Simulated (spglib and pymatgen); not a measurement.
Space group P4/ncc, origin choice 1 (No. 130); a = b = 5.2366 Å, c = 7.8992 Å, α = β = γ = 90.00°

```csv
atom,site,symmetry,x,y,z
W,4c,4..,0.0000,0.5000,0.2167
O,8f,..2,0.2030,0.2030,0.2500
O,4c,4..,0.5000,0.0000,0.0058
```

Q: Do the factor-group analysis of the Γ-point phonons.

A: Point group 4/mmm, 16 atoms in the primitive cell, 48 modes. Γ = 3A1g + 4A2g + 2B1g + B2g + 7Eg + 3A1u + 4A2u + 2B1u + B2u + 7Eu. Acoustic: A2u + Eu. IR active: 3A2u + 6Eu. Raman active: 3A1g + 2B1g + B2g + 7Eg. Silent: 4A2g + 3A1u + 2B1u + B2u. (Labels as in phonopy's character tables, standard setting.)

The structure is the DFT-relaxed one (GGA, GGA+U or r2SCAN) of Materials Project entry mp-18773. By spglib and pymatgen, symprec 0.01 Å.
